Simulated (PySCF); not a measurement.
Gas-phase reaction: TiCl4.H2O + TiCl2(OH)2 ⇌ 2 TiCl3OH + O + H2

Energies from PySCF, thermal terms from the rigid-rotor harmonic-oscillator model, ideal gas at 1 bar. † marks an energy on the PBE0/def2-TZVP geometry and frequencies; other levels use their own. MP2 freezes the core. 6-31G* has spherical d functions here. Open shells (unrestricted): O (multiplicity 3, electronic degeneracy 9); the rest are closed-shell singlets. Spin-orbit splitting is ignored; it lowers the true energy and changes the entropy of O. B3LYP is the form with VWN-RPA correlation. Adducts (TiCl4.H2O) have no counterpoise correction, and HF, PBE, BLYP, B3LYP and PBE0 lack dispersion. TiCl4.H2O, TiCl2(OH)2, TiCl3OH: computed as isolated molecules; such fragments, hydroxides, amides, oligomers or adducts are transient or little studied in the gas. MP2 isn't extrapolated to the basis-set limit; its ΔH°(298 K) is 506.5 kJ in def2-SVP and 531.1 kJ in def2-TZVPP. The harmonic model lacks anharmonicity and excited electronic states, which grow with temperature; levels with a mode under 35 cm⁻¹ are left out. Soft modes under 120 cm⁻¹ make the harmonic entropy rough for TiCl4.H2O, TiCl2(OH)2, TiCl3OH.

ΔH° and ΔS° at 298 K: B3LYP/6-31G* 470 kJ, 250 J/K; B3LYP/def2-TZVP† 478 kJ, 256 J/K; BLYP/def2-TZVP† 482 kJ, 256 J/K; MP2/def2-SVP† 506 kJ, 256 J/K; PBE/def2-SVP 543 kJ, 250 J/K.

### Question
With the heat capacities included, give log10 K (1 bar) at 500, 800, 1000, 1400, 1600 K from B3LYP/6-31G*, B3LYP/def2-TZVP†, BLYP/def2-TZVP†, MP2/def2-SVP†, PBE/def2-SVP.

### Answer
| T (K) | B3LYP/6-31G* | B3LYP/def2-TZVP† | BLYP/def2-TZVP† | MP2/def2-SVP† | PBE/def2-SVP |
|---|---|---|---|---|---|
| 500 | -36.0 | -36.6 | -37.0 | -39.5 | -43.6 |
| 800 | -17.5 | -17.8 | -18.1 | -19.6 | -22.3 |
| 1000 | -11.4 | -11.5 | -11.8 | -13.0 | -15.2 |
| 1400 | -4.4 | -4.4 | -4.6 | -5.5 | -7.2 |
| 1600 | -2.2 | -2.2 | -2.4 | -3.1 | -4.6 |
